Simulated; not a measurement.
## Mn2NiS4, from a guessed structure to a relaxed one

Starting from a made-up structure for Mn2NiS4, the aim is the relaxed cell, its shortest contacts and, where a second run follows, its electronic structure.

Main program and level: unnamed code; DFT, PBEsol, plane-wave PAW, files of the set soft_1, scalar-relativistic, ferromagnetic start, cell and ions relaxed at zero pressure; PAW set soft_1, in the first sound run; inputs show where later runs differ.

### 1. The starting structure

It takes space group P-1 (No. 2, triclinic). The conventional cell has a = 3.517 Å, b = 6.403 Å, c = 6.862 Å, α = 77.56°, β = 88.88°, γ = 74.64°. Ni has 6 S at 2.60 to 2.67 Å nearest. Nearest to Mn lie 5 S at 2.25 to 2.78 Å. S has 3 Mn at 2.25 to 2.78 Å and 1 Ni at 2.61 Å nearest. S has 2 Mn at 2.42 to 2.53 Å and 2 Ni at 2.60 to 2.67 Å nearest. Farther neighbours and most contacts between anions are not listed.

Coordinates:

```cif
data_structure
_symmetry_space_group_name_H-M 'P 1'
_symmetry_Int_Tables_number 1
_cell_length_a 3.5170
_cell_length_b 6.4029
_cell_length_c 6.8620
_cell_angle_alpha 77.557
_cell_angle_beta 88.880
_cell_angle_gamma 74.637
_cell_volume 145.39
loop_
_atom_site_label
_atom_site_type_symbol
_atom_site_fract_x
_atom_site_fract_y
_atom_site_fract_z
_atom_site_occupancy
Ni1 Ni 0.00000 0.50000 0.00000 1
Mn2 Mn 0.22470 0.04140 0.73260 1
Mn3 Mn 0.77530 0.95860 0.26740 1
S4 S 0.85400 0.81930 0.68070 1
S5 S 0.36130 0.74660 0.13710 1
S6 S 0.14600 0.18070 0.31930 1
S7 S 0.63870 0.25340 0.86290 1
```

### 2. Relaxing cell and atoms

The guess takes its coordinates from another compound and its volume from a rule, so the cell and any free coordinates are relaxed together.

Contents of input.yaml:

```yaml
crystal:
  lattice:
    - [3.517, 0.0, 0.0]
    - [1.696335015, 6.174151603, 0.0]
    - [0.13412769, 1.496432167, 6.695501813]
  atoms:
    - { symbol: Ni, position: [0.0, 0.5, 0.0], spin: 1.0 }
    - { symbol: Mn, position: [0.2247, 0.0414, 0.7326], spin: 4.0 }
    - { symbol: Mn, position: [0.7753, 0.9586, 0.2674], spin: 4.0 }
    - { symbol: S, position: [0.854, 0.8193, 0.6807] }
    - { symbol: S, position: [0.3613, 0.7466, 0.1371] }
    - { symbol: S, position: [0.146, 0.1807, 0.3193] }
    - { symbol: S, position: [0.6387, 0.2534, 0.8629] }
magnetization:
  spin_polarized: true
kpoints:
  mp_grid: { grid: [8, 5, 4] }
scf:
  occupations: { method: fermi_dirac, width: 0.05 }
hamiltonian:
  xc: pbesol
  pseudopotentials: { kind: paw, paw: { folder: soft_1 }, xc_functional: pbe }
relax:
  f_tol: 0.015
  max_steps: 70
  cell: {}
output:
  forces: true
  stress: true
```

Command:

```
$ dft run input.yaml --threads 4 --pin off --max-ram 10240MiB --backend cpu --events-out ev --progress --plain --runs-dir out
```

Numbers of over 12 decimals in the logs are rounded to 6 here.

Output:

```text
Engine: dft, aarch64-unknown-linux-gnu
Pseudopotentials: kind: paw
Pseudopotential: Ni, paw, valence charge 18, recommended cutoff 420 eV (normal), soft_1/Ni.paw
Pseudopotential: Mn, paw, valence charge 15, recommended cutoff 420 eV (normal), soft_1/Mn.paw
Pseudopotential: S, paw, valence charge 6, recommended cutoff 420 eV (normal), soft_1/S.paw
Functional definition: PBEsol
  exchange = pbesol_x
  correlation = pbesol_c
Crystal: 7 atoms, lattice volume = 145.389 Å³
Basis set: ecut = 420 eV, 2833 PW (Γ), exchange–correlation on 48×90×96 points (8 copies of the dense FFT grid, shifted against one another)
Bands: 49, of which v1, the nominal top of the filled ones, is band 36 counted from 1 (35 counted from 0)
Symmetry: 2 space group operations
Space group: P-1 (ITA 2), of the structure as read, at distance tolerance 5.3e-5 Å
Magnetic group: BNS 2.4 (UNI 4), of the structure as read, at distance tolerance 5.3e-5 Å
k-points: 82 of 160
Non-local potential: Ni, projectors of the file, l = 0: 3, l = 1: 2, l = 2: 3, l = 3: 1
Non-local potential: Mn, projectors of the file, l = 0: 3, l = 1: 2, l = 2: 3, l = 3: 1
Non-local potential: S, projectors of the file, l = 0: 2, l = 1: 2, l = 2: 1
PAW form: soft (Blöchl's): semilocal exchange-correlation on the pseudo side does not see the compensation charge
PAW frozen core: Ni, regenerated for the run's functional, and the local potential with it (the file was generated under x = pbe(κ = 0.804, μ = 0.219515), c = pbe(β = 0.066725))
PAW frozen core: Mn, regenerated for the run's functional, and the local potential with it (the file was generated under x = pbe(κ = 0.804, μ = 0.219515), c = pbe(β = 0.066725))
PAW frozen core: S, regenerated for the run's functional, and the local potential with it (the file was generated under x = pbe(κ = 0.804, μ = 0.219515), c = pbe(β = 0.066725))
PAW one-centre angular grid: Ni, 590 points (default); XC on 64 Gauss nodes
PAW one-centre angular grid: Mn, 590 points (default); XC on 64 Gauss nodes
PAW one-centre angular grid: S, 110 points (default); XC on 64 Gauss nodes
Initial density: superposition of atomic densities (chi_scale 0.1, normalization cell, long waves kept (reshape's long-wave potential 0.16 eV rms))
Starting moments: Σ|m| = 9 μB on 3 of 7 sites
Initial wavefunctions: pseudopotential atomic-orbital guess
Functional: x = pbesol(κ = 0.804, μ = 0.123457), c = pbesol(β = 0.046)
SCF iter   1: F=—  HF=-17083.442641 eV  |F-HF|=—  |Δ(HF+E_count)|=         —  Δρ=5.96e-2 (↑5.96e-2 ↓5.32e-2)  dr2=2.75e1  dr2_m=3.31e-1  M=9.050 μB ∫|m|=9.198 μB  β_m=0.30  ethr=3.10e-3  ⟨swp⟩=8.2  Hψ=35332  notcnv=0  defer=50
Mixer restart at iter 1: flushing history
preconditioner: auto → Kerker (q_TF=auto, 2.427 Å⁻¹)  [metal: Δε(μ)=0.003 eV  Ē_g=7.414 eV  σ=0.050 eV  W_gap=0.02  n_scr=38 (ndim 8)  ℏωp=21.3 eV  f_vac=0.076  D(μ)=9.91/eV (n_scr^D=108)]
spin=Collinear: Kerker preconditioning applied to the charge; magnetization (m = ρ↑ − ρ↓) channel mixes plain (no charge-response kernel on spin).
SCF iter   2: F=—  HF=-17083.304917 eV  |F-HF|=—  |Δ(HF+E_count)|=   1.38e-1  Δρ=2.54e-2 (↑2.44e-2 ↓2.54e-2)  dr2=7.04e0  dr2_m=1.74e-1  M=9.043 μB ∫|m|=9.239 μB  β_m=0.38  ethr=3.10e-3  ⟨swp⟩=3.0  Hψ=17227  notcnv=0  defer=505
SCF iter   3: F=—  HF=-17083.177298 eV  |F-HF|=—  |Δ(HF+E_count)|=   1.28e-1  Δρ=1.60e-2 (↑1.03e-2 ↓1.60e-2)  dr2=2.68e0  dr2_m=6.76e-2  M=9.135 μB ∫|m|=9.327 μB  β_m=0.45  ethr=3.10e-3  ⟨swp⟩=2.9  Hψ=13162  notcnv=0  defer=504
SCF iter   4: F=—  HF=-17082.747546 eV  |F-HF|=—  |Δ(HF+E_count)|=   4.30e-1  Δρ=1.37e-2 (↑1.10e-2 ↓1.37e-2)  dr2=7.50e-1  dr2_m=1.42e-2  M=8.947 μB ∫|m|=9.208 μB  β_m=0.43  ethr=3.10e-3  ⟨swp⟩=3.1  Hψ=11683  notcnv=0  defer=577
SCF iter   5: F=—  HF=-17082.813682 eV  |F-HF|=—  |Δ(HF+E_count)|=   6.61e-2  Δρ=7.92e-3 (↑6.15e-3 ↓7.92e-3)  dr2=2.44e-1  dr2_m=1.41e-2  M=8.932 μB ∫|m|=9.209 μB  β_m=0.72  ethr=1.04e-3  ⟨swp⟩=2.2  Hψ=12455  notcnv=0  defer=583
SCF iter   6: F=—  HF=-17082.928124 eV  |F-HF|=—  |Δ(HF+E_count)|=         —  Δρ=6.09e-3 (↑5.56e-3 ↓6.09e-3)  dr2=5.25e-2  dr2_m=3.91e-2  M=8.716 μB ∫|m|=9.050 μB  β_m=0.72  ethr=3.39e-4  ⟨swp⟩=3.3  Hψ=15110  notcnv=0  defer=587
Mixer restart at iter 6: flushing history
SCF iter   7: F=—  HF=-17082.934648 eV  |F-HF|=—  |Δ(HF+E_count)|=   6.52e-3  Δρ=4.43e-3 (↑4.43e-3 ↓1.61e-3)  dr2=3.48e-2  dr2_m=5.27e-3  M=8.720 μB ∫|m|=9.053 μB  β_m=0.81  ethr=7.29e-5  ⟨swp⟩=2.5  Hψ=14647  notcnv=0  defer=589
SCF iter   8: F=—  HF=-17082.941625 eV  |F-HF|=—  |Δ(HF+E_count)|=   6.98e-3  Δρ=7.85e-3 (↑1.54e-3 ↓7.85e-3)  dr2=8.82e-2  dr2_m=1.69e-2  M=8.581 μB ∫|m|=8.943 μB  β_m=0.44  ethr=4.84e-5  ⟨swp⟩=2.0  Hψ=15940  notcnv=0  defer=587  recentre
SCF iter   9: F=—  HF=-17082.930472 eV  |F-HF|=—  |Δ(HF+E_count)|=   1.12e-2  Δρ=2.14e-3 (↑2.14e-3 ↓8.42e-4)  dr2=1.32e-2  dr2_m=1.43e-3  M=8.663 μB ∫|m|=9.008 μB  β_m=0.53  ethr=4.84e-5  ⟨swp⟩=2.0  Hψ=16265  notcnv=0  defer=590
SCF iter  10: F=—  HF=-17082.929559 eV  |F-HF|=—  |Δ(HF+E_count)|=         —  Δρ=7.71e-4 (↑7.71e-4 ↓4.89e-4)  dr2=3.18e-3  dr2_m=1.75e-4  M=8.605 μB ∫|m|=8.962 μB  β_m=0.53  ethr=1.83e-5  ⟨swp⟩=2.4  Hψ=13123  notcnv=0  defer=590
Mixer restart at iter 10: flushing history
SCF iter  11: F=—  HF=-17082.930262 eV  |F-HF|=—  |Δ(HF+E_count)|=   7.03e-4  Δρ=3.54e-4 (↑3.07e-4 ↓3.54e-4)  dr2=1.99e-3  dr2_m=4.31e-5  M=8.605 μB ∫|m|=8.963 μB  β_m=0.76  ethr=4.41e-6  ⟨swp⟩=2.4  Hψ=10779  notcnv=0  defer=590
SCF iter  12: F=—  HF=-17082.931003 eV  |F-HF|=—  |Δ(HF+E_count)|=   7.41e-4  Δρ=9.76e-4 (↑4.72e-4 ↓9.76e-4)  dr2=2.62e-3  dr2_m=2.72e-4  M=8.585 μB ∫|m|=8.948 μB  β_m=0.46  ethr=2.76e-6  ⟨swp⟩=2.2  Hψ=10192  notcnv=0  defer=590
SCF iter  13: F=—  HF=-17082.931130 eV  |F-HF|=—  |Δ(HF+E_count)|=   1.27e-4  Δρ=3.82e-4 (↑3.82e-4 ↓2.78e-4)  dr2=7.86e-4  dr2_m=1.08e-5  M=8.597 μB ∫|m|=8.956 μB  β_m=0.57  ethr=2.76e-6  ⟨swp⟩=2.0  Hψ=13560  notcnv=0  defer=590
SCF iter  14: F=—  HF=-17082.931327 eV  |F-HF|=—  |Δ(HF+E_count)|=   1.97e-4  Δρ=2.67e-4 (↑2.67e-4 ↓1.44e-4)  dr2=2.75e-4  dr2_m=1.65e-5  M=8.587 μB ∫|m|=8.949 μB  β_m=0.61  ethr=1.09e-6  ⟨swp⟩=2.0  Hψ=11073  notcnv=0  defer=590
SCF iter  15: F=—  HF=-17082.931417 eV  |F-HF|=—  |Δ(HF+E_count)|=   9.07e-5  Δρ=2.24e-4 (↑1.29e-4 ↓2.24e-4)  dr2=1.96e-4  dr2_m=5.37e-6  M=8.590 μB ∫|m|=8.951 μB  β_m=0.80  ethr=3.83e-7  ⟨swp⟩=2.4  Hψ=11549  notcnv=0  defer=590
[...]
relax step   8: F+E_penalty+E_count = -17085.41785242 eV  Δ(F+E_penalty+E_count) = -1.095e-3 eV  max|allowed force component| = 6.048e-2 eV/Å  Δτ_max = 0.0137 Å  P = -0.077 GPa  Ω = 105.828 Å³  energy of the carried Pulay correction = +1.920e-2 eV  (9 SCF iters, dr2 threshold 7.00e-7 eV, accepted)
relax step   9: F+E_penalty+E_count = -17085.41860218 eV  Δ(F+E_penalty+E_count) = -7.498e-4 eV  max|allowed force component| = 9.142e-3 eV/Å  Δτ_max = 0.0081 Å  P = +0.039 GPa  Ω = 105.658 Å³  energy of the carried Pulay correction = +1.930e-2 eV  (9 SCF iters, dr2 threshold 2.29e-7 eV, accepted)
relax step  10: F+E_penalty+E_count = -17085.41861986 eV  Δ(F+E_penalty+E_count) = -1.768e-5 eV  max|allowed force component| = 2.415e-3 eV/Å  Δτ_max = 0.0014 Å  P = -0.003 GPa  Ω = 105.687 Å³  energy of the carried Pulay correction = +1.928e-2 eV  (10 SCF iters, dr2 threshold 1.66e-8 eV, accepted)
relax step  11: F+E_penalty+E_count = -17085.40464541 eV  Δ(F+E_penalty+E_count) = +1.397e-2 eV  max|allowed force component| = 2.575e-3 eV/Å  Δτ_max = 0.0000 Å  P = -0.039 GPa  Ω = 105.687 Å³  stress off target by 5.86e-2 GPa  SCF on the basis re-selected at this cell (its energy is not comparable with the rows above)  (17 SCF iters)
relax step  12: F+E_penalty+E_count = -17085.40470098 eV  Δ(F+E_penalty+E_count) = -5.557e-5 eV  max|allowed force component| = 7.321e-4 eV/Å  Δτ_max = 0.0011 Å  P = +0.003 GPa  Ω = 105.627 Å³  energy of the carried Pulay correction = +4.354e-5 eV  (12 SCF iters, dr2 threshold 8.58e-9 eV, accepted)
iter 1 solved again at ethr=1.52e-6 eV; its pass at ethr=3.10e-3 eV (dr2=1.09e-3 eV) is discarded
SCF iter   1: F=—  HF=-17085.404658 eV  |F-HF|=—  |Δ(HF+E_count)|=         —  Δρ=2.83e-6 (↑2.16e-6 ↓2.83e-6)  dr2=2.37e-8  dr2_m=3.20e-9  M=5.119 μB ∫|m|=5.500 μB  β_m=0.65  ethr=1.52e-6  ⟨swp⟩=3.7  Hψ=61215  notcnv=0
eigensolver tolerance schedule: the retry pair's looser diagonalisation over-reported the residual by 46088.45 of it (diagonalisation noise at an unbounded share of the residual, at the tolerance the schedule requests for it); recorded, not acted on — ethr = c·dr2/N_el stays at c = 1.0e-1
preconditioner: auto → Kerker (q_TF=auto, 2.191 Å⁻¹)  [metal: Δε(μ)=0.006 eV  Ē_g=8.703 eV  σ=0.050 eV  W_gap=0.03  n_scr=12 (ndim 8)  ℏωp=25.0 eV  f_vac=0.045  D(μ)=4.93/eV (n_scr^D=42)]
spin=Collinear: Kerker preconditioning applied to the charge; magnetization (m = ρ↑ − ρ↓) channel mixes plain (no charge-response kernel on spin).
SCF iter   2: F=—  HF=-17085.404653 eV  |F-HF|=—  |Δ(HF+E_count)|=   5.08e-6  Δρ=3.07e-6 (↑2.79e-6 ↓3.07e-6)  dr2=2.02e-8  dr2_m=1.36e-9  M=5.119 μB ∫|m|=5.500 μB  β_m=0.33  ethr=3.29e-11  ⟨swp⟩=4.7  Hψ=23826  notcnv=0
SCF iter   3: F=—  HF=-17085.404653 eV  |F-HF|=—  |Δ(HF+E_count)|=   5.70e-9  Δρ=1.12e-6 (↑1.09e-6 ↓1.12e-6)  dr2=3.06e-9  dr2_m=4.29e-10  M=5.119 μB ∫|m|=5.500 μB  β_m=0.43  ethr=2.80e-11  ⟨swp⟩=2.0  Hψ=9530  notcnv=0
SCF iter   4: F=—  HF=-17085.404653 eV  |F-HF|=—  |Δ(HF+E_count)|=  4.80e-10  Δρ=7.20e-7 (↑5.66e-7 ↓7.20e-7)  dr2=1.28e-9  dr2_m=1.12e-10  M=5.119 μB ∫|m|=5.500 μB  β_m=0.72  ethr=4.25e-12  ⟨swp⟩=1.5  Hψ=8434  notcnv=0
SCF iter   5: F=—  HF=-17085.404653 eV  |F-HF|=—  |Δ(HF+E_count)|=  5.82e-11  Δρ=3.45e-7 (↑3.45e-7 ↓2.50e-7)  dr2=1.40e-10  dr2_m=6.70e-11  M=5.119 μB ∫|m|=5.500 μB  β_m=0.64  ethr=1.77e-12  ⟨swp⟩=2.2  Hψ=10722  notcnv=0
SCF iter   6: F=—  HF=-17085.404653 eV  |F-HF|=—  |Δ(HF+E_count)|=  3.64e-12  Δρ=1.76e-7 (↑1.32e-7 ↓1.76e-7)  dr2=7.74e-11  dr2_m=1.78e-11  M=5.119 μB ∫|m|=5.500 μB  β_m=0.82  ethr=1.00e-12  ⟨swp⟩=1.0  Hψ=8036  notcnv=0
SCF iter   7: F=—  HF=-17085.404653 eV  |F-HF|=—  |Δ(HF+E_count)|=  5.82e-11  Δρ=1.72e-7 (↑1.72e-7 ↓1.59e-7)  dr2=7.50e-11  dr2_m=1.81e-11  M=5.119 μB ∫|m|=5.500 μB  β_m=0.91  ethr=1.00e-12  ⟨swp⟩=1.0  Hψ=8036  notcnv=0
SCF iter   8: F=—  HF=-17085.404653 eV  |F-HF|=—  |Δ(HF+E_count)|=  1.46e-11  Δρ=9.93e-8 (↑9.93e-8 ↓9.81e-8)  dr2=3.40e-11  dr2_m=4.45e-12  M=5.119 μB ∫|m|=5.500 μB  β_m=0.95  ethr=1.00e-12  ⟨swp⟩=1.0  Hψ=8036  notcnv=0
SCF iter   9: F=-17085.404653 eV  HF=-17085.404653 eV  |F-HF|=3.64e-11  |Δ(HF+E_count)|=  3.64e-12  Δρ=8.78e-8 (↑8.28e-8 ↓8.78e-8)  dr2=3.83e-11  dr2_m=2.19e-13  M=5.119 μB ∫|m|=5.500 μB  ethr=1.00e-12  ⟨swp⟩=3.0  Hψ=25495  notcnv=0
SCF 13 converged in 9 iterations: F = -17085.404653 eV  dr2 = 3.83e-11
relax step  13: F+E_penalty+E_count = -17085.40465257 eV  Δ(F+E_penalty+E_count) = +4.841e-5 eV  max|allowed force component| = 7.341e-4 eV/Å  Δτ_max = 0.0000 Å  P = +0.003 GPa  Ω = 105.627 Å³  stress off target by 9.79e-3 GPa  SCF on the basis re-selected at this cell (its energy is not comparable with the rows above)  (9 SCF iters)
basis re-selected at this cell: Δ(F+E_penalty+E_count) = +4.841e-5 eV, ΔP = -0.000 GPa vs the last step (what re-selecting the basis moved, of the pressure what is left beyond the Pulay correction that the steps carried, after the strain that the cell walked since its last selection, with what the two solves' SCF thresholds leave and, on support functions, any second-order correction that the steps lacked; it is no m [...]
SCF converged after 9 iterations
Magnetization: 5.1190 μB (38.5595 up, 33.4405 down)
Absolute magnetization: 5.5420 μB (∫|ρ↑−ρ↓|, with the PAW one-centre terms)
Spin contamination: 0.2855 ħ² per cell (⟨S²⟩ above its minimum at these occupations)
Per-site moments (μB) at R_I (Å): [(0.014896, 0.931327), (2.352561, 0.947949), (2.352561, 0.947949), (-0.019103, 0.931327), (0.00403426, 0.949530), (-0.019103, 0.931327), (0.00403426, 0.949530)]
Free energy (F): -17085.404653 eV
Harris-Foulkes:  -17085.404653 eV  (|F-HF|=3.64e-11)
Internal energy: -17085.364170 eV  (E = F + TS)
E sigma→0 (E₀):  -17085.384411 eV
Entropy (-TS):   -0.040482 eV (-5.783 meV/atom)
Fermi energy:    11.175809 eV
--- Per-component energies (eV) ---
  E_band       = -912.883791
  E_kinetic    = 1406.455022
  E_local      = -10285.690298  (includes V_loc(G=0)·N_el)
  E_nonlocal   = 944.612147
  E_hartree    = 4558.644327
  E_xc         = -683.391091
  E_vxc        = -757.352947  (∫ρ·V_xc dr)
  E_paw        = -6589.347136  (= ΣΔE_a)
  E_vpaw       = -1338.197404  (= ΣTr[D̂ρ^β])
  E_aug_tail   = 0.001064  (compensation charges beyond the density's cutoff)
  E_ewald      = -6437.432593
  E_core_change = 0.784388  (= ΣΔE_core)
  E_smearing   = -0.040482  (= −TS)
  E_closure    = -0.000000  (closes the sum)
  Σ components = -17085.404653   (vs F -17085.404653, Δ=0.00e0)
--- Forces (eV/Å), atoms counted from 1 ---
  atom   1  Ni     0.00000000     0.00000000     0.00000000
  atom   2  Mn     0.00023543    -0.00073407     0.00021267
  atom   3  Mn    -0.00023543     0.00073407    -0.00021267
  atom   4  S     -0.00004003    -0.00066360    -0.00049517
  atom   5  S      0.00039308    -0.00006285    -0.00011090
  atom   6  S      0.00004003     0.00066360     0.00049517
  atom   7  S     -0.00039308     0.00006285     0.00011090
  max |Σ_I F_I| component: 1.36e-20 eV/Å
--- Stress (GPa, compression-positive) ---
        0.004201       0.003388      -0.000361
        0.003388       0.007243      -0.002161
       -0.000361      -0.002161      -0.001822
  P = ⅓ Tr σ = 0.0032 GPa (0.032 kbar)
--- Relaxed structure (11 steps of the walk, 10 accepted, 2 SCFs on fresh bases) ---
  F+E_penalty+E_count = -17085.40465257 eV   max|allowed force component| = 7.341e-4 eV/Å   (the final SCF, on the basis selected at the relaxed cell)
  cell:  # Å, volume = 105.6269 Å³
    - [3.244385, 0.015398, -0.038571]
    - [1.591878, 5.888558, -0.068467]
    - [0.056853, 1.371926, 5.523702]
  atoms:
    - { symbol: Ni, position: [6.5052130349130266e-18, 0.5, 0.0] }
    - { symbol: Mn, position: [0.239474, 0.020475, 0.748299] }
    - { symbol: Mn, position: [0.760526, 0.979525, 0.251701] }
    - { symbol: S, position: [0.859529, 0.780067, 0.653073] }
    - { symbol: S, position: [0.372874, 0.754086, 0.115547] }
    - { symbol: S, position: [0.140471, 0.219933, 0.346927] }
    - { symbol: S, position: [0.627126, 0.245914, 0.884453] }
```

The job ended after 6.2 min (4 threads of Arm Neoverse V1, shared host; peak memory 1.4 GiB; 24 min of CPU time).

Step by step:

```
step  energy less that of the first step (eV)  largest force component (eV/Å)  pressure (GPa)  volume (Å³)
   1                                   0.0000                          0.8244          -10.39       145.39
   2                                  -1.1749                          0.7540           -7.50       129.99
   3                                  -1.8708                          0.3846           -4.38       118.81
   4                                  -2.2323                          0.2459           -2.74       111.11
   5                                  -2.1886                          0.7342            4.67       102.69
   6                                  -2.3143                          0.1604           -1.79       108.15
   7                                  -2.3382                          0.0641           -0.08       105.70
   8                                  -2.3393                          0.0605           -0.08       105.83
   9                                  -2.3401                          0.0091            0.04       105.66
  10                                  -2.3401                          0.0024            0.00       105.69
 11*                                  -2.3261                          0.0026           -0.04       105.69
  12                                  -2.3262                          0.0007            0.00       105.63
 13*                                  -2.3261                          0.0007            0.00       105.63
```

Relaxation steps marked * repeat the geometry before them on a plane-wave basis chosen anew for their cell, so energy and pressure can jump there. Relaxation step 5 was tried and not accepted.

Forces are held to the 2 operations that the run works with; a distortion that breaks them can't arise in this run.

```
     cell as run  before  after   change
           a (Å)   3.517  3.245   -7.7 %
           b (Å)   6.403  6.100   -4.7 %
           c (Å)   6.862  5.692  -17.1 %
           α (°)   77.56  77.03   -0.7 %
           β (°)   88.88  90.02   +1.3 %
           γ (°)   74.64  74.59   -0.1 %
volume (Å³/atom)   20.77  15.09  -27.3 %
```

The atoms that moved most (Å, as changes of fractional coordinates times the final cell):

```
atom      dx      dy      dz  length
  S4  -0.046  -0.269  -0.150   0.311
  S6   0.046   0.269   0.150   0.311
 Mn3  -0.016   0.101  -0.088   0.135
 Mn2   0.016  -0.101   0.088   0.135
  S7  -0.048  -0.015   0.120   0.130
  S5   0.048   0.015  -0.120   0.130
```

This step gave:

```
free energy             : -17085.4047 eV
energy at zero smearing : -17085.3844 eV
smearing term TS        : 0.04048 eV
Fermi energy            : 11.18 eV
magnetization           : 5.119 μB
absolute magnetization  : 5.542 μB
site moments            : 0.01490, 2.353, 2.353, -0.01910, 0.004034, -0.01910, 0.004034 μB
electrons               : 72
symmetry operations     : 2
pressure                : 0.003208 GPa
```

Site moment by atom:

```
atom  site moment (μB)
 Ni1              0.01
 Mn2              2.35
 Mn3              2.35
  S4             -0.02
  S5              0.00
  S6             -0.02
  S7              0.00
```

The shortest distance of each pair, which need not be the same contact before and after:

```
 pair  guess (Å)  relaxed (Å)
 Ni–S      2.597        2.258
 Mn–S      2.251        2.298
  S–S      3.195        3.065
Ni–Ni      3.517        3.245
Mn–Mn      3.517        3.245
```

The relaxation ends with a largest force component of 7.3e-4 eV/Å and a pressure of 0.00 GPa.

[end of part 1 of 2]

[Logs are printed without paths, hosts, clocks, repeated set-up lines and the standing remarks that a program may print on its own settings, such as how far it seeks lower states.]

[Hosts, paths, dates, database ids (printed as entryN), source tags and the programs' standing remarks are cut or masked in the printed files.]
